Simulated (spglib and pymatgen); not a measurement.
# Sr5Cd3: one structure

Here is the system:

```
Sr5Cd3
1.0
   -4.38581     4.38581     8.20678
    4.38581    -4.38581     8.20678
    4.38581     4.38581    -8.20678
Sr Cd
10 6
Direct
  0.50000   0.50000   0.00000
  0.00000   0.00000   0.00000
  0.31594   0.81594   0.83832
  0.68406   0.18406   0.16168
  0.81594   0.97762   0.50000
  0.18406   0.02238   0.50000
  0.97762   0.47762   0.16168
  0.02238   0.52238   0.83832
  0.47762   0.31594   0.50000
  0.52238   0.68406   0.50000
  0.75000   0.75000   0.00000
  0.25000   0.25000   0.00000
  0.37870   0.87870   0.25740
  0.62130   0.12130   0.74260
  0.87870   0.62130   0.50000
  0.12130   0.37870   0.50000
```

Task: What is the symmetry of this crystal? Give space group, standard cell and sites.

Result: Tetragonal, point group 4/mmm, Pearson symbol tI32; the primitive cell holds 16 atoms. Sites, in one of the equivalent choices of origin:

Space group I4/mcm (No. 140); a = b = 8.772 Å, c = 16.414 Å, α = β = γ = 90.00°

```
atom  site  symmetry       x       y       z
----  ----  --------  ------  ------  ------
Sr      4c     4/m..  0.0000  0.0000  0.0000
Sr     16l       ..m  0.1692  0.3308  0.1468
Cd      4a       422  0.0000  0.0000  0.2500
Cd      8h      m.2m  0.3787  0.1213  0.0000
```

Coordinates from mp-542484 of the Materials Project (computed, not measured). Worked out with spglib and pymatgen to 0.01 Å.
